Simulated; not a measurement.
Space group F-43m (No. 216); a = b = c = 4.612 Å, α = β = γ = 90.00°

```
atom  site  symmetry       x       y       z
----  ----  --------  ------  ------  ------
O       4d      -43m  0.7500  0.7500  0.7500
Mg      4a      -43m  0.0000  0.0000  0.0000
```

All O atoms are moved by 0.15 Å along [010], the rest is kept.

Q: Give the symmetry of the changed crystal and its independent sites.

A: Orthorhombic, point group mm2 (order 4, from 24), Pearson symbol oI4. (No energy is implied.) Sites in one of the equivalent settings:

Space group Imm2 (No. 44); a = b = 3.2615 Å, c = 4.6124 Å, α = β = γ = 90.00°

```
atom  site  symmetry       x       y       z
----  ----  --------  ------  ------  ------
O       2b       mm2  0.5000  0.0000  0.2825
Mg      2a       mm2  0.0000  0.0000  0.0000
```

The structure was relaxed: PBE, not spin-polarised, no dispersion term. The cell is a decorated prototype, which may or may not be a known phase. Analysis: spglib and pymatgen, 0.01 Å.
